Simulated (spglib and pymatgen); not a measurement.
CrCoP in Pnma

Space group Pnma (No. 62); a = 5.730 Å, b = 3.524 Å, c = 6.682 Å, α = β = γ = 90.00°

| atom | site | symmetry | x | y | z |
|---|---|---|---|---|---|
| Cr | 4c | .m. | 0.4728 | 0.2500 | 0.1735 |
| Co | 4c | .m. | 0.1433 | 0.7500 | 0.0635 |
| P | 4c | .m. | 0.2389 | 0.2500 | 0.8768 |

Question: Do the factor-group analysis of the Γ-point phonons.

Answer: Point group mmm, 12 atoms in the primitive cell, 36 modes. Γ = 6Ag + 3B1g + 6B2g + 3B3g + 3Au + 6B1u + 3B2u + 6B3u. Acoustic: B1u + B2u + B3u. IR active: 5B1u + 2B2u + 5B3u. Raman active: 6Ag + 3B1g + 6B2g + 3B3g. Silent: 3Au. (Labels as in phonopy's character tables, standard setting.)

Structure: Materials Project mp-1102834, relaxed with DFT. By spglib and pymatgen, symprec 0.01 Å.
